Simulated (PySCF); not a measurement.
Gas-phase reaction: InBr + 2 H2 ⇌ InH3 + HBr

Method: PySCF energies plus ideal-gas RRHO corrections (1 bar). † marks an energy on the PBE0/def2-TZVP geometry and frequencies; other levels use their own. All species are closed-shell singlets. In: scalar-relativistic def2 core potential, no spin-orbit coupling. Br: all electrons, no relativistic terms. InH3: computed as isolated molecules; such fragments, hydroxides, amides, oligomers or adducts are transient or little studied in the gas. The harmonic model lacks anharmonicity and excited electronic states, which grow with temperature; levels with a mode under 35 cm⁻¹ are left out.

ΔH° and ΔS° at 298 K: BLYP/def2-TZVP† 231 kJ, -93 J/K; M06-2X/def2-TZVP† 223 kJ, -93 J/K; PBE/def2-SVP 192 kJ, -93 J/K.

### Question
With the heat capacities included, give log10 K (1 bar) at 800, 1000, 1200, 1400, 2000 K from BLYP/def2-TZVP†, M06-2X/def2-TZVP†, PBE/def2-SVP.

### Answer
```tsv
T (K)	BLYP/def2-TZVP†	M06-2X/def2-TZVP†	PBE/def2-SVP
800	-20.2	-19.7	-17.6
1000	-17.2	-16.8	-15.2
1200	-15.2	-14.9	-13.5
1400	-13.8	-13.5	-12.3
2000	-11.2	-11.0	-10.1
```
